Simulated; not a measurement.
The gradient vanishes at this geometry of C3Ge3.

```xyz
6

Ge    -0.0083    -1.6019     1.0624
C     -0.3889    -0.7329    -1.1052
Ge     1.5100     0.0000     0.0000
C     -0.7155     0.0000     0.0000
Ge    -0.0083     1.6019    -1.0623
C     -0.3889     0.7329     1.1052
```
Charge 0, spin multiplicity 1.

Minimum or saddle, according to PBE0-D3(BJ)/def2-TZVP, restricted?

First-order saddle, 171i cm⁻¹. Harmonic wavenumbers (cm⁻¹): 171i, 165, 167, 244, 253, 276 (the lowest ones). The lowest imaginary mode moves mainly C4, C2, C6. Stepping along it and relaxing lowers the energy by 21.8 kcal/mol: the atoms rearrange to a network that is three-dimensional, 11 bonds (1 C with 2 neighbours, 1 C with 4 neighbours, 1 C with 5 neighbours, 2 Ge with 3 neighbours, 1 Ge with 5 neighbours), and the point group is then Cs (minimum). The finite-difference Hessian keeps the D3 coordination weights fixed. The multiplicity was held at 1; other spin states were not compared, and one may lie lower.
